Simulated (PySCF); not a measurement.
Gas-phase reaction: 3 Ge(CH3)4 + 2 H = Ge3H8 + 3 C4H10 (isobutane)

Energies from PySCF, thermal terms from the rigid-rotor harmonic-oscillator model, ideal gas at 1 bar. † marks an energy on the PBE0/def2-TZVP geometry and frequencies. CCSD(T) freezes the core. Open shells (unrestricted): H (multiplicity 2); the rest are closed-shell singlets. Ge: all electrons, no relativistic terms. CCSD(T) isn't extrapolated to the basis-set limit.

CCSD(T)/def2-SVP† gives ΔH°(298 K) = -388 kJ.

Problem. What do PBE0/def2-SVP†, LDA/def2-TZVP†, ωB97X-V/def2-TZVP† give?

Solution. PBE0/def2-SVP†: -350 kJ; LDA/def2-TZVP†: -378 kJ; ωB97X-V/def2-TZVP†: -299 kJ. For scale, ΔH°(298 K) is -388 kJ at this level, -290 kJ at ωB97M-V/def2-TZVP†, and runs from -400 to -207 kJ over the 17 levels computed.
